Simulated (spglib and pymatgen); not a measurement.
# TbMgSn in I4/mmm

Space group I4/mmm (No. 139); a = b = 4.397 Å, c = 15.903 Å, α = β = γ = 90.00°

```
atom  site  symmetry       x       y       z
----  ----  --------  ------  ------  ------
Tb      4e       4mm  0.0000  0.0000  0.3333
Mg      4c      mmm.  0.0000  0.5000  0.0000
Sn      4e       4mm  0.0000  0.0000  0.1358
```

In the conventional cell, repeated periodically, the Tb atom at (0.0000, 0.0000, 0.3333) of the first cell is replaced by Sc; no atom relaxes.

Question: Give the symmetry of the changed crystal and its independent sites.

Answer: Tetragonal, point group 4mm (order 8, from 16), Pearson symbol tP12. (No energy is implied.) Sites in one of the equivalent settings:

Space group P4mm (No. 99); a = 4.397 Å, b = 4.397 Å, c = 15.903 Å, α = 90.00°, β = 90.00°, γ = 90.00°

```tsv
atom	site	symmetry	x	y	z
Tb	1b	4mm	0.5000	0.5000	0.1667
Sc	1a	4mm	0.0000	0.0000	0.3333
Mg	2c	2mm.	0.0000	0.5000	0.0000
Sn	1b	4mm	0.5000	0.5000	0.3642
Sn	1a	4mm	0.0000	0.0000	0.1358
Tb	1a	4mm	0.0000	0.0000	0.6667
Tb	1b	4mm	0.5000	0.5000	0.8333
Mg	2c	2mm.	0.0000	0.5000	0.5000
Sn	1a	4mm	0.0000	0.0000	0.8642
Sn	1b	4mm	0.5000	0.5000	0.6358
```

Coordinates from mp-1071468 of the Materials Project (computed, not measured). By spglib and pymatgen, symprec 0.01 Å.
